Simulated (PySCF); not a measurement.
H$_{2}$I$_{2}$Si, singlet, geometry from GFN2-xTB (all electrons, no relativity); R2SCAN/STO-3G (PySCF).

Input for PySCF:
```python
from pyscf import gto, scf, dft

mol = gto.Mole()
mol.atom = '''
    Si    0.00263397   -1.21615354    0.04590132
    I     2.00783398    0.20206692   -0.01564962
    I    -2.00869176    0.19398498    0.00070142
    H     0.00918848   -1.93604203    1.30014916
    H    -0.00060186   -2.02855865   -1.15051312
'''
mol.basis = 'sto-3g'
mol.verbose = 4
mol.build()

mf = dft.RKS(mol)
mf.xc = 'r2scan'
mf.grids.atom_grid = (99, 590)
mf.grids.prune = None
mf.kernel()
```

The log (banner, timings and long lists left out):

```
PySCF version 2.14.0

[INPUT] verbose = 4
[INPUT] num. atoms = 5
[INPUT] num. electrons = 122
[INPUT] charge = 0
[INPUT] spin (= nelec alpha-beta = 2S) = 0
[INPUT] symmetry False subgroup None
[INPUT] Mole.unit = angstrom
[INPUT] Symbol           X                Y                Z      unit          X                Y                Z       unit  Magmom
[INPUT]  1 Si     0.002633970000  -1.216153540000   0.045901320000 AA    0.004977481920  -2.298197116020   0.086740923556 Bohr   0.0
[INPUT]  2 I      2.007833980000   0.202066920000  -0.015649620000 AA    3.794256325795   0.381851137634  -0.029573495754 Bohr   0.0
[INPUT]  3 I     -2.008691760000   0.193984980000   0.000701420000 AA   -3.795877295071   0.366578484479   0.001325491698 Bohr   0.0
[INPUT]  4 H      0.009188480000  -1.936042030000   1.300149160000 AA    0.017363710701  -3.658589202347   2.456925833483 Bohr   0.0
[INPUT]  5 H     -0.000601860000  -2.028558650000  -1.150513120000 AA   -0.001137350565  -3.833420276117  -2.174154699519 Bohr   0.0

nuclear repulsion = 735.143820454397
number of shells = 29
number of NR pGTOs = 195
number of NR cGTOs = 65
basis = sto-3g
ecp = {}

******** <class 'pyscf.dft.rks.RKS'> ********
method = RKS
initial guess = minao
damping factor = 0
level_shift factor = 0
DIIS = <class 'pyscf.scf.diis.CDIIS'>
diis_start_cycle = 1
diis_space = 8
diis_damp = 0
SCF conv_tol = 1e-09
SCF conv_tol_grad = None
SCF max_cycles = 50
direct_scf = True
direct_scf_tol = 1e-13
XC library pyscf.dft.libxc version 7.1.2
    S. Lehtola, C. Steigemann, M. J. T. Oliveira, and M. A. L. Marques,  SoftwareX 7, 1–5 (2018)
XC functionals = r2scan
    J. W. Furness, A. D. Kaplan, J. Ning, J. P. Perdew, and J. Sun,  J. Phys. Chem. Lett. 11, 8208–8215 (2020)
    J. W. Furness, A. D. Kaplan, J. Ning, J. P. Perdew, and J. Sun,  J. Phys. Chem. Lett. 11, 9248–9248 (2020)
    J. W. Furness, A. D. Kaplan, J. Ning, J. P. Perdew, and J. Sun,  J. Phys. Chem. Lett. 11, 8208–8215 (2020)
    J. W. Furness, A. D. Kaplan, J. Ning, J. P. Perdew, and J. Sun,  J. Phys. Chem. Lett. 11, 9248–9248 (2020)
radial grids:
    Treutler-Ahlrichs [JCP 102, 346 (1995); DOI:10.1063/1.469408] (M4) radial grids

becke partition: Becke, JCP 88, 2547 (1988); DOI:10.1063/1.454033
pruning grids: None
grids dens level: 3
symmetrized grids: False
atomic radii adjust function: <function treutler_atomic_radii_adjust>
User specified grid scheme (99, 590)
small_rho_cutoff = 0
Set gradient conv threshold to 3.16228e-05
Initial guess from minao.
tot grids = 292056
init E= -13950.2119416088
  HOMO = -0.623528259458597  LUMO = -0.355213420168695  gap/eV = 7.30122
cycle= 1 E= -13993.3023856576  delta_E= -43.1  |g|= 0.446  |ddm|= 2.51
  HOMO = -0.118402826390961  LUMO = 0.0182294571808372  gap/eV = 3.71795
cycle= 2 E= -13993.2473131054  delta_E= 0.0551  |g|= 0.608  |ddm|= 2.72
  HOMO = -0.147630410180263  LUMO = 0.0634796546924959  gap/eV = 5.74460
cycle= 3 E= -13993.441391037  delta_E= -0.194  |g|= 0.0349  |ddm|= 1.55
  HOMO = -0.1579606829034  LUMO = 0.0537026414978028  gap/eV = 5.75965
cycle= 4 E= -13993.44199302  delta_E= -0.000602  |g|= 0.0116  |ddm|= 0.114
  HOMO = -0.156757634536259  LUMO = 0.0548001910396729  gap/eV = 5.75678
cycle= 5 E= -13993.4420560427  delta_E= -6.3e-05  |g|= 0.000767  |ddm|= 0.0261
  HOMO = -0.156740514460079  LUMO = 0.0549292314470452  gap/eV = 5.75983
cycle= 6 E= -13993.442056456  delta_E= -4.13e-07  |g|= 2.89e-05  |ddm|= 0.00265
  HOMO = -0.156743986871454  LUMO = 0.0549292047982848  gap/eV = 5.75992
cycle= 7 E= -13993.4420564565  delta_E= -4.51e-10  |g|= 1.31e-06  |ddm|= 7.21e-05
  HOMO = -0.156744124956531  LUMO = 0.0549296964335121  gap/eV = 5.75994
Extra cycle  E= -13993.4420564565  delta_E= -1.09e-11  |g|= 1.22e-06  |ddm|= 6.4e-06
converged SCF energy = -13993.4420564565
```
